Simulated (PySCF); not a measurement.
Gas-phase reaction: W2O6 + 4 F2 = 2 WOF4 + 2 O2

Energies from PySCF (xtb for GFN2), thermal terms from the rigid-rotor harmonic-oscillator model, ideal gas at 1 bar. † marks an energy on the PBE0/def2-TZVP geometry and frequencies; other levels use their own. MP2 freezes the core. Open shells (unrestricted): O2 (multiplicity 3); the rest are closed-shell singlets. GFN2 has no spin-polarisation term. B3LYP is the form with VWN-RPA correlation. W: scalar-relativistic def2 core potential, no spin-orbit coupling. W2O6: computed as isolated molecules; such fragments, hydroxides, amides, oligomers or adducts are transient or little studied in the gas. MP2 isn't extrapolated to the basis-set limit.

B3LYP/def2-TZVP† gives ΔH°(298 K) = -1727 kJ.

Q: What do GFN2-xTB, MP2/def2-TZVPP†, PBE/def2-TZVP† give?

A: GFN2-xTB: -1732 kJ; MP2/def2-TZVPP†: -1643 kJ; PBE/def2-TZVP†: -1662 kJ. For scale, ΔH°(298 K) is -1727 kJ at this level, -1717 kJ at ωB97M-V/def2-TZVP†, and runs from -2038 to -1643 kJ over the 17 levels computed.
